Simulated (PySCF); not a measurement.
Gas-phase reaction: BCl₃.NH₃ + 2 B + 2 NH₃ ⇌ 3 HBNH + 3 HCl

Computed with PySCF and rigid-rotor harmonic-oscillator thermochemistry at 1 bar. † marks an energy on the PBE0/def2-TZVP geometry and frequencies. MP2 freezes the core. Open shells (unrestricted): B (multiplicity 2); the rest are closed-shell singlets. Spin-orbit splitting is ignored; it lowers the true energy and changes the entropy of B. Adducts (BCl₃.NH₃) have no counterpoise correction, and HF, PBE, BLYP, B3LYP and PBE0 lack dispersion. BCl₃.NH₃, HBNH: computed as isolated molecules; such fragments, hydroxides, amides, oligomers or adducts are transient or little studied in the gas. MP2 isn't extrapolated to the basis-set limit.

PBE0/def2-QZVP† gives ΔH°(298 K) = -634 kJ.

**Question.** What do HF/def2-TZVP†, LDA/def2-TZVP†, MP2/def2-TZVPP† give?

**Answer.** HF/def2-TZVP†: -510 kJ; LDA/def2-TZVP†: -698 kJ; MP2/def2-TZVPP†: -652 kJ. For scale, ΔH°(298 K) is -634 kJ at this level, -650 kJ at ωB97M-V/def2-TZVP†, and runs from -1328 to -484 kJ over the 20 levels computed.
